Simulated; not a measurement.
## N on Al(100): change of the work function

Aim: the work function of Al(100) at several coverages of N (hollow site), and the dipole that each adsorbate carries.

Program: an electronic-structure code. Level of theory: plane-wave DFT, PBE, built-in PAW. Results are calculated unless marked as measured.

## Step 1: The starting structure

The cell holds 4 atoms: 4 Al. Its edges and angles: a = 2.864 Å, b = 2.864 Å, c = 24.075 Å, α = 90.0°, β = 90.0°, γ = 90.0°. Vacuum lies along c.

## Step 2: The clean slab

The bare slab comes first, as the zero from which every change is counted. The two lowest layers are held at bulk places and the upper ones relax. The dipole correction removes the false field that a one-sided slab makes across the periodic vacuum, so each face gets a flat vacuum level of its own.

Input file input.yaml:

```yaml
crystal:
  lattice:
    - [2.8637824638, 0.0, 0.0]
    - [0.0, 2.8637824638, 0.0]
    - [0.0, 0.0, 24.075]
  atoms:
    - { symbol: Al, position: [0.5, 0.5, 0.3738317757] }
    - { symbol: Al, position: [0.0, 0.0, 0.4579439252] }
    - { symbol: Al, position: [0.5, 0.5, 0.5420560748] }
    - { symbol: Al, position: [0.0, 0.0, 0.6261682243] }
kpoints:
  mp_grid: { grid: [12, 12, 1] }
hamiltonian:
  xc: pbe
scf:
  occupations: { method: fermi_dirac, width: 0.1 }
  convergence: { dr2_threshold: 1.0e-08 }
efield:
  axis: 3
  dipole_correction: true
  ramp_position: 0.97
  ramp_width: 0.06
relax:
  f_tol: 0.02
  max_steps: 60
  constraints: [{ sites: [0, 1] }]
output:
  write_potential: true
  write_density: true
  volumetric_format: npy
```

On the command line:

```console
$ dft run input.yaml --threads 2 --pin off --max-ram 4096MiB --backend cpu --events-out ev --progress --plain --runs-dir out
```

Numbers of over 12 decimals in the logs are rounded to 6 here.

Log:

```text
Engine: dft, aarch64-unknown-linux-gnu
Pseudopotentials: kind: paw
Pseudopotential: Al, paw, valence charge 3, recommended cutoff 420 eV (normal), Al.paw
Functional definition: PBE
  parameter kappa = 0.804
  parameter beta = 0.066725
  exchange = pbe_x(kappa = kappa, mu = beta*pi^2/3)
  correlation = pbe_c(beta = beta)
Crystal: 4 atoms, lattice volume = 197.445 Å³
Basis set: ecut = 420 eV, 3877 PW (Γ), exchange–correlation on 40×40×324 points (8 copies of the dense FFT grid, shifted against one another)
Bands: 10, of which v1, the nominal top of the filled ones, is band 6 counted from 1 (5 counted from 0)
Symmetry: 8 space group operations
k-points: 28 of 144
Non-local potential: Al, projectors of the file, l = 0: 2, l = 1: 2, l = 2: 1
PAW form: soft (Blöchl's): semilocal exchange-correlation on the pseudo side does not see the compensation charge
PAW one-centre angular grid: Al, 110 points (default); XC on 64 Gauss nodes
Initial density: superposition of atomic densities (neutral atoms: chi_scale 0, normalization atom), corrected by the library's trained network
Initial wavefunctions: pseudopotential atomic-orbital guess
Functional: x = pbe(κ = 0.804, μ = 0.219515), c = pbe(β = 0.066725)
SCF iter   1: F=—  HF=-2149.073312 eV  |F-HF|=—  |Δ(HF+E_count)|=         —  Δρ=1.35e-3  dr2=4.43e-2  ethr=1.77e-3  p=0.000 e·Å  D=4.85e-14 V/Å  ΔV_dip=-0.00 eV  dr2_dipole=8.88e-8  V_vac-E_F(+/−)=4.19/4.19 eV  ⟨swp⟩=7.7  Hψ=2497  notcnv=0
efield: sawtooth ramp at fractional position 0.9700 (set: `efield.ramp_position`, or a place that a band, a saddle search or an elastic batch's reference lends), width 0.0600; the density the first Hamiltonian is built on has a dipole p = 0.000 e·Å; the dipole correction subtracts the counter field D = 4.85e-14 V/Å, which shifts the + side's vacuum level by -0.00 eV against the − side's; the planar-averaged density in the ramp window peaks in size at 7.4e-6 e/Å³
preconditioner: auto → LDOS  [metal: Δε(μ)=0.111 eV  Ē_g=6.245 eV  σ=0.100 eV  W_gap=0.27  n_scr=12 (ndim 8)  ℏωp=9.2 eV  f_vac=0.539  D(μ)=1.77/eV (n_scr^D=8)  β→1.0]
SCF iter   2: F=—  HF=-2149.069339 eV  |F-HF|=—  |Δ(HF+E_count)|=   3.97e-3  Δρ=3.72e-4  dr2=2.51e-4  ethr=3.69e-4  p=-0.000 e·Å  D=-1.60e-6 V/Å  ΔV_dip=0.00 eV  dr2_dipole=1.12e-7  V_vac-E_F(+/−)=4.30/4.30 eV  ⟨swp⟩=1.2  Hψ=520  notcnv=0
SCF iter   3: F=—  HF=-2149.069584 eV  |F-HF|=—  |Δ(HF+E_count)|=   2.45e-4  Δρ=6.51e-5  dr2=6.56e-5  ethr=2.09e-6  p=0.000 e·Å  D=1.17e-6 V/Å  ΔV_dip=-0.00 eV  dr2_dipole=1.44e-9  V_vac-E_F(+/−)=4.30/4.30 eV  ⟨swp⟩=2.6  Hψ=554  notcnv=0
SCF iter   4: F=—  HF=-2149.069765 eV  |F-HF|=—  |Δ(HF+E_count)|=   1.81e-4  Δρ=1.90e-5  dr2=7.49e-6  ethr=5.47e-7  p=0.000 e·Å  D=1.08e-6 V/Å  ΔV_dip=-0.00 eV  dr2_dipole=3.03e-11  V_vac-E_F(+/−)=4.30/4.30 eV  ⟨swp⟩=1.5  Hψ=319  notcnv=0
SCF iter   5: F=—  HF=-2149.069768 eV  |F-HF|=—  |Δ(HF+E_count)|=   2.21e-6  Δρ=2.85e-6  dr2=1.76e-8  ethr=6.24e-8  p=0.000 e·Å  D=1.02e-7 V/Å  ΔV_dip=-0.00 eV  dr2_dipole=2.53e-10  V_vac-E_F(+/−)=4.30/4.30 eV  ⟨swp⟩=2.1  Hψ=349  notcnv=0
SCF iter   6: F=-2149.069768 eV  HF=-2149.069768 eV  |F-HF|=2.17e-9  |Δ(HF+E_count)|=   1.32e-7  Δρ=9.95e-7  dr2=8.50e-9  ethr=8.33e-11  p=0.000 e·Å  D=2.78e-7 V/Å  ΔV_dip=-0.00 eV  dr2_dipole=9.34e-11  V_vac-E_F(+/−)=4.30/4.30 eV  ⟨swp⟩=10.3  Hψ=2053  notcnv=0
SCF 1 converged in 6 iterations: F = -2149.069768 eV  dr2 = 8.50e-9
  greatest PAW one-centre occupation: 0.476 electrons in one spin orbital (limit 2), on the Al atom at site 0 (counted from 0), in its partial waves of l = 0
relax step   1: F+E_penalty+E_count = -2149.06976777 eV  Δ(F+E_penalty+E_count) = +0.000e0 eV  max|allowed force component| = 8.598e-2 eV/Å  Δτ_max = 0.0000 Å  (6 SCF iters, accepted)
Initial density: handed on by an earlier stage of this run
Initial wavefunctions: those handed on with the density
iter 1 solved again at ethr=3.58e-5 eV; its pass at ethr=3.10e-3 eV (dr2=4.30e-3 eV) is discarded
SCF iter   1: F=—  HF=-2149.070734 eV  |F-HF|=—  |Δ(HF+E_count)|=         —  Δρ=3.87e-4  dr2=4.25e-3  ethr=3.58e-5  p=0.000 e·Å  D=2.79e-7 V/Å  ΔV_dip=-0.00 eV  dr2_dipole=8.48e-4  V_vac-E_F(+/−)=4.30/4.30 eV  ⟨swp⟩=1.1  Hψ=1337  notcnv=0
efield: sawtooth ramp at fractional position 0.9700 (set: `efield.ramp_position`, or a place that a band, a saddle search or an elastic batch's reference lends), width 0.0600; the density the first Hamiltonian is built on has a dipole p = 0.000 e·Å; the dipole correction subtracts the counter field D = 2.79e-7 V/Å, which shifts the + side's vacuum level by -0.00 eV against the − side's; the planar-averaged density in the ramp window peaks in size at 1.1e-7 e/Å³
preconditioner: auto → LDOS  [metal: Δε(μ)=0.091 eV  Ē_g=6.216 eV  σ=0.100 eV  W_gap=0.22  n_scr=12 (ndim 8)  ℏωp=9.2 eV  f_vac=0.537  D(μ)=1.89/eV (n_scr^D=10)  β→1.0]
SCF iter   2: F=—  HF=-2149.070368 eV  |F-HF|=—  |Δ(HF+E_count)|=   3.66e-4  Δρ=2.37e-4  dr2=6.53e-4  ethr=3.54e-5  p=0.000 e·Å  D=5.37e-5 V/Å  ΔV_dip=-0.00 eV  dr2_dipole=5.89e-5  V_vac-E_F(+/−)=4.30/4.30 eV  ⟨swp⟩=2.3  Hψ=395  notcnv=0
SCF iter   3: F=—  HF=-2149.070334 eV  |F-HF|=—  |Δ(HF+E_count)|=   3.37e-5  Δρ=4.24e-5  dr2=3.63e-5  ethr=5.44e-6  p=0.000 e·Å  D=3.76e-4 V/Å  ΔV_dip=-0.01 eV  dr2_dipole=5.08e-6  V_vac-E_F(+/−)=4.29/4.30 eV  ⟨swp⟩=2.6  Hψ=441  notcnv=0
SCF iter   4: F=—  HF=-2149.070508 eV  |F-HF|=—  |Δ(HF+E_count)|=   1.74e-4  Δρ=8.66e-6  dr2=3.60e-7  ethr=3.03e-7  p=0.000 e·Å  D=3.71e-4 V/Å  ΔV_dip=-0.01 eV  dr2_dipole=7.84e-10  V_vac-E_F(+/−)=4.29/4.30 eV  ⟨swp⟩=1.8  Hψ=407  notcnv=0
SCF iter   5: F=—  HF=-2149.070509 eV  |F-HF|=—  |Δ(HF+E_count)|=   2.68e-7  Δρ=2.82e-6  dr2=1.69e-8  ethr=3.00e-9  p=0.000 e·Å  D=3.75e-4 V/Å  ΔV_dip=-0.01 eV  dr2_dipole=8.23e-10  V_vac-E_F(+/−)=4.29/4.30 eV  ⟨swp⟩=2.5  Hψ=523  notcnv=0
SCF iter   6: F=-2149.070509 eV  HF=-2149.070509 eV  |F-HF|=3.51e-9  |Δ(HF+E_count)|=   4.54e-8  Δρ=6.32e-7  dr2=1.37e-9  ethr=8.33e-11  p=0.000 e·Å  D=3.78e-4 V/Å  ΔV_dip=-0.01 eV  dr2_dipole=1.04e-10  V_vac-E_F(+/−)=4.29/4.30 eV  ⟨swp⟩=9.2  Hψ=1838  notcnv=0
SCF 2 converged in 6 iterations: F = -2149.070509 eV  dr2 = 1.37e-9
  greatest PAW one-centre occupation: 0.477 electrons in one spin orbital (limit 2), on the Al atom at site 3 (counted from 0), in its partial waves of l = 0
relax step   2: F+E_penalty+E_count = -2149.07050878 eV  Δ(F+E_penalty+E_count) = -7.410e-4 eV  max|allowed force component| = 1.989e-2 eV/Å  Δτ_max = 0.0157 Å  (6 SCF iters, accepted)
NSCF: frozen V_eff on 28 k-points
the search or the solves at the SCF's close seem to have found levels that the self-consistency loop had missed (the run counts 1). By its estimate they hold under 1e-12 electrons; where the run keeps them, the occupations were computed again with them
WARN: The output density's exchange-correlation potential varies sharply where the density is thin. Do not read a vacuum level from v_tot or v_xc, or from such a field of the output density. On a cell that repeats whose density bears no net charge and no dipole along the vacuum's axis use v_es (v_loc + v_h of the components); under efield.dipole_correction with no amplitude use v_es + v_field, which holds any externa [...]
SCF converged after 6 iterations
Free energy (F): -2149.070509 eV
Harris-Foulkes:  -2149.070509 eV  (|F-HF|=3.51e-9)
Internal energy: -2149.011085 eV  (E = F + TS)
E sigma→0 (E₀):  -2149.040797 eV
Entropy (-TS):   -0.059424 eV (-14.856 meV/atom)
Fermi energy:    -0.147918 eV
Dipole field:    D = 0.000364 V/Å  (p = 0.000397 e·Å, saw-weighted, corrected)
Work function:   Φ+ = 4.2929 eV   Φ− = 4.3016 eV
Levels:          The Fermi level and band energies are counted from a zero that moves with the ramp; work functions are not
--- Per-component energies (eV) ---
  E_band       = -50.329324
  E_kinetic    = 85.713780
  E_local      = -2761.718043  (includes V_loc(G=0)·N_el)
  E_nonlocal   = 41.955323
  E_hartree    = 1354.964325
  E_xc         = -155.889557
  E_vxc        = -111.721352  (∫ρ·V_xc dr)
  E_paw        = -1869.136310  (= ΣΔE_a)
  E_vpaw       = -14.488216  (= ΣTr[D̂ρ^β])
  E_aug_tail   = -0.000009  (compensation charges beyond the density's cutoff)
  E_efield     = 0.000000  (sawtooth field / dipole correction)
  E_vefield    = 0.000005  (∫n·V_field dr)
  E_ewald      = 1155.099405
  E_smearing   = -0.059424  (= −TS)
  E_closure    = -0.000000  (closes the sum)
  Σ components = -2149.070509   (vs F -2149.070509, Δ=0.00e0)
--- Forces (eV/Å), atoms counted from 1 ---
  atom   1  Al     0.00000000     0.00000000    -0.04353659
  atom   2  Al     0.00000000     0.00000000     0.03675531
  atom   3  Al    -0.00000000     0.00000000     0.01989361
  atom   4  Al     0.00000000     0.00000000    -0.01311337
  max |Σ_I F_I| component: 1.04e-6 eV/Å
--- Band table (eV; the first three rows and the last of 28) ---
  k-point 0: bands = ["-10.7344", "-9.3519", "-7.2434", "-4.4197", "-2.1006", "1.3274", "3.2832", "4.1394", "4.3751", "5.5434"]
  k-point 1: bands = ["-10.6095", "-9.2280", "-7.1208", "-4.2979", "-1.9846", "1.4396", "3.4047", "3.5200", "4.2685", "4.4924"]
  k-point 2: bands = ["-10.2356", "-8.8569", "-6.7537", "-3.9335", "-1.6377", "1.1533", "1.8770", "2.5034", "3.7893", "4.4870"]
  k-point 27: bands = ["-2.5943", "-2.5943", "-1.3140", "-1.3140", "-1.2842", "-1.2630", "0.1501", "0.1695", "0.6486", "0.6486"]
--- Relaxed structure (2 steps of the walk, 2 accepted, 0 SCFs on fresh bases) ---
  F+E_penalty+E_count = -2149.07050878 eV   max|allowed force component| = 1.989e-2 eV/Å
  atoms:
    - { symbol: Al, position: [0.5, 0.5, 0.373832] }
    - { symbol: Al, position: [0.0, 0.0, 0.457944] }
    - { symbol: Al, position: [0.5, 0.5, 0.541405] }
    - { symbol: Al, position: [0, 0.0, 0.626621] }
```

Elapsed: 6.6 s, on 2 threads of Arm Neoverse V1, shared host; peak memory 0.37 GiB.

Step by step:

```csv
step,energy less that of the first step (eV),largest force component (eV/Å)
1,0.0000,0.0860
2,-0.0007,0.0199
```

Forces are held to the 8 operations that the run works with; a distortion that breaks them can't arise in this run.

The atoms that moved most (Å):

```csv
atom,dx,dy,dz,length
Al3,0.000,0.000,-0.016,0.016
Al4,0.000,0.000,0.011,0.011
```

This step gave:

- energy at zero smearing: -2149.0408 eV
- work function, upper face: 4.293 eV
- dipole along the normal: 3.97e-4 e·Å

Running mean over 2.025 Å of the planar mean; the ramp of the sawtooth is left out. Electron's electrostatic potential energy less the Fermi level against z:

```csv
z (Å),electron's electrostatic potential energy less the Fermi level (eV)
3.0,4.30
3.5,4.30
4.0,4.30
4.5,4.30
5.0,4.30
5.5,4.28
6.0,4.23
6.5,4.06
7.0,3.50
7.5,1.87
8.0,-0.524
8.5,-2.83
9.0,-4.18
9.5,-4.50
10.0,-4.56
10.5,-4.57
11.0,-4.58
11.5,-4.61
12.0,-4.62
12.5,-4.61
13.0,-4.56
13.5,-4.49
14.0,-4.45
14.5,-4.42
15.0,-4.25
15.5,-3.15
16.0,-0.942
16.5,1.48
17.0,3.30
17.5,4.00
18.0,4.21
18.5,4.27
19.0,4.29
19.5,4.29
20.0,4.29
20.5,4.29
21.0,4.29
```

The relaxation took 2 steps and lowered the energy by 7.4e-4 eV; the largest force on the free atoms ends at 0.020 eV/Å.

The work function of the upper face is 4.29 eV.

(Part 1 of 4 ends here.)

[Logs are printed without paths, hosts, clocks, repeated set-up lines and the standing remarks that a program may print on its own settings, such as how far it seeks lower states.]

[Hosts, paths, dates, database ids (printed as entryN), source tags and the programs' standing remarks are cut or masked in the printed files.]

[Maps of the electrostatic potential energy from the program leave out the sawtooth potential of an applied field or a dipole correction, so their vacuum need not be flat; planar profiles and work functions include it.]
